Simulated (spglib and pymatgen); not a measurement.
## TiP2PbO8: one structure

```yaml
crystal:
  lattice:
    - [8.43906, -2.61646, 0.00000]
    - [8.43906, 2.61646, 0.00000]
    - [-3.65520, 0.00000, 7.47499]
  atoms:
    - { symbol: Ti, position: [0.00000, 0.50000, 0.00000] }
    - { symbol: Ti, position: [0.50000, 0.00000, 0.50000] }
    - { symbol: P, position: [0.38253, 0.90523, 0.75809] }
    - { symbol: P, position: [0.61747, 0.09477, 0.24191] }
    - { symbol: P, position: [0.09477, 0.61747, 0.74191] }
    - { symbol: P, position: [0.90523, 0.38253, 0.25809] }
    - { symbol: Pb, position: [0.32703, 0.67297, 0.25000] }
    - { symbol: Pb, position: [0.67297, 0.32703, 0.75000] }
    - { symbol: O, position: [0.62612, 0.70880, 0.89967] }
    - { symbol: O, position: [0.37388, 0.29120, 0.10033] }
    - { symbol: O, position: [0.29120, 0.37388, 0.60033] }
    - { symbol: O, position: [0.70880, 0.62612, 0.39967] }
    - { symbol: O, position: [0.33728, 0.76308, 0.61268] }
    - { symbol: O, position: [0.66272, 0.23692, 0.38732] }
    - { symbol: O, position: [0.23692, 0.66272, 0.88732] }
    - { symbol: O, position: [0.76308, 0.33728, 0.11268] }
    - { symbol: O, position: [0.12713, 0.17015, 0.85361] }
    - { symbol: O, position: [0.87287, 0.82985, 0.14639] }
    - { symbol: O, position: [0.82985, 0.87287, 0.64639] }
    - { symbol: O, position: [0.17015, 0.12713, 0.35361] }
    - { symbol: O, position: [0.44742, 0.98068, 0.68638] }
    - { symbol: O, position: [0.55258, 0.01932, 0.31362] }
    - { symbol: O, position: [0.01932, 0.55258, 0.81362] }
    - { symbol: O, position: [0.98068, 0.44742, 0.18638] }
```

Write the same structure as an XYZ file.


```xyz
24
Lattice="8.4391 -2.6165 0.0000 8.4391 2.6165 0.0000 -3.6552 0.0000 7.4750" Properties=species:S:1:pos:R:3 pbc="T T T"
Ti     4.2195     1.3082     0.0000
Ti     2.3919    -1.3082     3.7375
P      8.0965     1.3676     5.6667
P      5.1264    -1.3676     1.8083
P      3.2988     1.3676     5.5458
P      9.9241    -1.3676     1.9292
Pb     7.5253     0.9051     1.8687
Pb     5.6977    -0.9051     5.6062
O      7.9770     0.2163     6.7250
O      5.2459    -0.2163     0.7500
O      3.4183     0.2163     4.4875
O      9.8046    -0.2163     2.9875
O      7.0465     1.1141     4.5798
O      6.1764    -1.1141     2.8952
O      4.3488     1.1141     6.6327
O      8.8741    -1.1141     0.8423
O     -0.6113     0.1126     6.3807
O     13.8343    -0.1126     1.0943
O     12.0067     0.1126     4.8318
O      1.2162    -0.1126     2.6432
O      9.5430     1.3953     5.1307
O      3.6800    -1.3953     2.3443
O      1.8524     1.3953     6.0818
O     11.3706    -1.3953     1.3932
```

Coordinates from mp-1191155 of the Materials Project (computed, not measured). Worked out with spglib and pymatgen to 0.01 Å.
